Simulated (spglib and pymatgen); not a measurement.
CaZrN$_{2}$ structure problem

```
CELL_PARAMETERS angstrom
      1.65709     0.95672     5.60669
     -1.65709     0.95672     5.60669
      0.00000    -1.91344     5.60669
ATOMIC_POSITIONS crystal
  Ca 0.00000 0.00000 0.00000
  Zr 0.50000 0.50000 0.50000
  N  0.23812 0.23812 0.23812
  N  0.76188 0.76188 0.76188
```

Task: Compute the reciprocal basis b1, b2, b3 (a_i·b_j = 2π δ_ij).

Result: rows in 1/Å:
```
 1.8958   1.0946   0.3736
-1.8958   1.0946   0.3736
 0.0000  -2.1891   0.3736
```

Zone volume 4.651 Å⁻³.

Task: Reduce the Γ-centred 8×8×8 Monkhorst–Pack mesh by symmetry and time reversal: how many points are left?

Result: 65 of 512.

Coordinates from mp-1029267 of the Materials Project (computed, not measured). Worked out with spglib and pymatgen to 0.01 Å.
